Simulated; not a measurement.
C2H2O2, SMILES `O=C=CO` (charge 0, multiplicity 1).

All values below come from an electronic-structure code with CAM-B3LYP/cc-pVTZ // B3LYP-D3(BJ)/def2-TZVP.

Input for the program:
```yaml
crystal:
  periodic: [false, false, false]
  atoms:
    - { symbol: O, position_ang: [2.084408, -0.562689, -0.625676] }
    - { symbol: C, position_ang: [1.060322, -0.139003, -0.277341] }
    - { symbol: C, position_ang: [-0.092699, 0.359789, 0.122401] }
    - { symbol: O, position_ang: [-1.06802, -0.478331, 0.655227] }
    - { symbol: H, position_ang: [-0.227203, 1.433646, 0.132641] }
    - { symbol: H, position_ang: [-1.756807, -0.613412, -0.00725] }
basis:
  gaussian: { orbitals: cc-pVTZ }
hamiltonian:
  xc: cam_b3lyp
```

Output:

```
Functional definition: CAM-B3LYP
782 factors; their error is unknown
174 factors; integrals over basis functions are off by at most 1.2e-5 eV
mean field evaluation 1: about -6194.6977 eV, gradient 5.0e1 eV
mean field evaluation 2: about -6193.0522 eV, gradient 6.1e1 eV
mean field evaluation 4: about -6198.6392 eV, gradient 3.4e0 eV
mean field evaluation 8: about -6198.6612 eV, gradient 6.6e-2 eV
mean field evaluation 16: about -6198.6546 eV, gradient 8.4e-5 eV
mean field -6198.65460639 eV, -227.7963551860 hartree, gradient 3.8e-5 eV, S^2 0.000000; 0 other end points of the search recorded, 0 dependent functions left out
reference -6198.65469651 eV, -227.7963584978 hartree; 15, 15 occupied and 133, 133 virtual orbitals, 782 factors
Total energy: -6198.65469651 eV, -227.7963584978 hartree
```
